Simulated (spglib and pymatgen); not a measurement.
## CsLiSO4 structure problem

```cif
data_Cs4Li4O16S4
_chemical_formula_sum 'Cs4 Li4 S4 O16'
_space_group_name_H-M_alt 'Pnma'
_space_group_IT_number 62
_space_group_name_Hall '-P 2ac 2n'
_cell_length_a 8.91125
_cell_length_b 5.52170
_cell_length_c 9.72474
_cell_angle_alpha 90.000
_cell_angle_beta 90.000
_cell_angle_gamma 90.000
loop_
_atom_site_label
_atom_site_type_symbol
_atom_site_symmetry_multiplicity
_atom_site_Wyckoff_symbol
_atom_site_fract_x
_atom_site_fract_y
_atom_site_fract_z
_atom_site_occupancy
Cs1 Cs 4 c 0.00270 0.75000 0.28997 1
Li1 Li 4 c 0.17501 0.25000 0.08162 1
S1 S 4 c 0.29148 0.25000 0.41706 1
O1 O 4 c 0.23293 0.25000 0.27385 1
O2 O 4 c 0.45780 0.25000 0.41522 1
O3 O 8 d 0.23469 0.03004 0.49020 1
```

### Question
Which lines does a powder of this crystal give with neutron radiation (λ = 1.5401 Å)?

### Answer
Simulated powder pattern, neutron, λ = 1.5401 Å (kinematic, ideal powder, no thermal factors, coherent scattering alone; the 30 strongest lines at most, above 1 %, up to 2θ = 90°):

```json
[
 {"2θ (°)": "19.90", "d (Å)": "4.456", "I/Imax (%)": "27", "hkl": "(200)"},
 {"2θ (°)": "20.79", "d (Å)": "4.268", "I/Imax (%)": "53", "hkl": "(102)"},
 {"2θ (°)": "20.99", "d (Å)": "4.227", "I/Imax (%)": "100", "hkl": "(111)"},
 {"2θ (°)": "26.36", "d (Å)": "3.377", "I/Imax (%)": "50", "hkl": "(112)"},
 {"2θ (°)": "27.11", "d (Å)": "3.285", "I/Imax (%)": "36", "hkl": "(202)"},
 {"2θ (°)": "27.27", "d (Å)": "3.266", "I/Imax (%)": "75", "hkl": "(211)"},
 {"2θ (°)": "36.93", "d (Å)": "2.431", "I/Imax (%)": "30", "hkl": "(004)"},
 {"2θ (°)": "37.42", "d (Å)": "2.401", "I/Imax (%)": "79", "hkl": "(022)"},
 {"2θ (°)": "37.95", "d (Å)": "2.368", "I/Imax (%)": "74", "hkl": "(213)"},
 {"2θ (°)": "38.31", "d (Å)": "2.347", "I/Imax (%)": "47", "hkl": "(220)"},
 {"2θ (°)": "39.06", "d (Å)": "2.304", "I/Imax (%)": "21", "hkl": "(312)"},
 {"2θ (°)": "40.44", "d (Å)": "2.228", "I/Imax (%)": "75", "hkl": "(400)"},
 {"2θ (°)": "42.30", "d (Å)": "2.134", "I/Imax (%)": "44", "hkl": "(204)"},
 {"2θ (°)": "42.73", "d (Å)": "2.114", "I/Imax (%)": "66", "hkl": "(222)"},
 {"2θ (°)": "47.81", "d (Å)": "1.900", "I/Imax (%)": "22", "hkl": "(105)"},
 {"2θ (°)": "55.92", "d (Å)": "1.643", "I/Imax (%)": "29", "hkl": "(404)"},
 {"2θ (°)": "56.27", "d (Å)": "1.633", "I/Imax (%)": "75", "hkl": "(422)"},
 {"2θ (°)": "58.94", "d (Å)": "1.565", "I/Imax (%)": "21", "hkl": "(125)"},
 {"2θ (°)": "61.49", "d (Å)": "1.506", "I/Imax (%)": "42", "hkl": "(233)"},
 {"2θ (°)": "65.74", "d (Å)": "1.419", "I/Imax (%)": "24", "hkl": "(611)+(430)"},
 {"2θ (°)": "66.64", "d (Å)": "1.402", "I/Imax (%)": "20", "hkl": "(325)"},
 {"2θ (°)": "66.86", "d (Å)": "1.398", "I/Imax (%)": "42", "hkl": "(026)"},
 {"2θ (°)": "67.81", "d (Å)": "1.380", "I/Imax (%)": "33", "hkl": "(040)"},
 {"2θ (°)": "78.82", "d (Å)": "1.213", "I/Imax (%)": "30", "hkl": "(623)"},
 {"2θ (°)": "81.14", "d (Å)": "1.184", "I/Imax (%)": "48", "hkl": "(426)"},
 {"2θ (°)": "82.03", "d (Å)": "1.173", "I/Imax (%)": "43", "hkl": "(440)+(236)"},
 {"2θ (°)": "83.27", "d (Å)": "1.159", "I/Imax (%)": "21", "hkl": "(244)"},
 {"2θ (°)": "88.46", "d (Å)": "1.104", "I/Imax (%)": "34", "hkl": "(128)"},
 {"2θ (°)": "88.82", "d (Å)": "1.100", "I/Imax (%)": "35", "hkl": "(137)"},
 {"2θ (°)": "90.00", "d (Å)": "1.089", "I/Imax (%)": "33", "hkl": "(151)"}
]
```

Structure: Materials Project mp-6597, relaxed with DFT. (spglib and pymatgen; tolerance 0.01 Å.)
